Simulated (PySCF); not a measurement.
Gas-phase reaction: 4 SnO + 2 OH + HF → SnH₃F + 3 SnO₂

Method: PySCF energies plus ideal-gas RRHO corrections (1 bar). † marks an energy on the PBE0/def2-TZVP geometry and frequencies. MP2 freezes the core. Open shells (unrestricted): OH (multiplicity 2); the rest are closed-shell singlets. Spin-orbit splitting is ignored; it lowers the true energy and changes the entropy of OH. B3LYP is the form with VWN-RPA correlation. Sn: scalar-relativistic def2 core potential, no spin-orbit coupling. SnH₃F, SnO₂: computed as isolated molecules; such fragments, hydroxides, amides, oligomers or adducts are transient or little studied in the gas. MP2 isn't extrapolated to the basis-set limit.

B3LYP/def2-TZVP† gives ΔH°(298 K) = 73 kJ.

What do MP2/def2-TZVPP†, PBE0/def2-QZVP†, M06-2X/def2-TZVP† give?

MP2/def2-TZVPP†: 30 kJ; PBE0/def2-QZVP†: 34 kJ; M06-2X/def2-TZVP†: -14 kJ. For scale, ΔH°(298 K) is 73 kJ at this level, 39 kJ at ωB97M-V/def2-TZVP†, and runs from -179 to 324 kJ over the 18 levels computed.
